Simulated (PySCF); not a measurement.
Gas-phase reaction: 6 SnCl3 + SnH4 ⇌ 4 SnHCl3 + 3 SnCl2

Energies from PySCF (xtb for GFN2), thermal terms from the rigid-rotor harmonic-oscillator model, ideal gas at 1 bar. † marks an energy on the PBE0/def2-TZVP geometry and frequencies; other levels use their own. CCSD(T) freezes the core. Open shells (unrestricted): SnCl3 (multiplicity 2); the rest are closed-shell singlets. GFN2 has no spin-polarisation term. Sn: scalar-relativistic def2 core potential, no spin-orbit coupling. SnCl3, SnHCl3: computed as isolated molecules; such fragments, hydroxides, amides, oligomers or adducts are transient or little studied in the gas. CCSD(T) isn't extrapolated to the basis-set limit. The harmonic model lacks anharmonicity and excited electronic states, which grow with temperature; levels with a mode under 35 cm⁻¹ are left out. Soft modes under 120 cm⁻¹ make the harmonic entropy rough for SnCl3, SnHCl3, SnCl2.

```
level              ΔE electronic, kJ  ΔH°(298 K), kJ  ΔS°(298 K), J/K  ΔG°(1600 K), kJ
-----------------  -----------------  --------------  ---------------  ---------------
CCSD(T)/def2-SVP†               -525            -523              -36             -462
GFN2-xTB                        -240            -255              -61             -167
PBE/def2-TZVP†                  -469            -467              -36             -406
PBE0/def2-SVP†                  -485            -483              -36             -422
LDA/def2-TZVP†                  -498            -496              -36             -435
```
ΔH° is lowest at CCSD(T)/def2-SVP† and highest at GFN2-xTB. No reference value is set beside these.
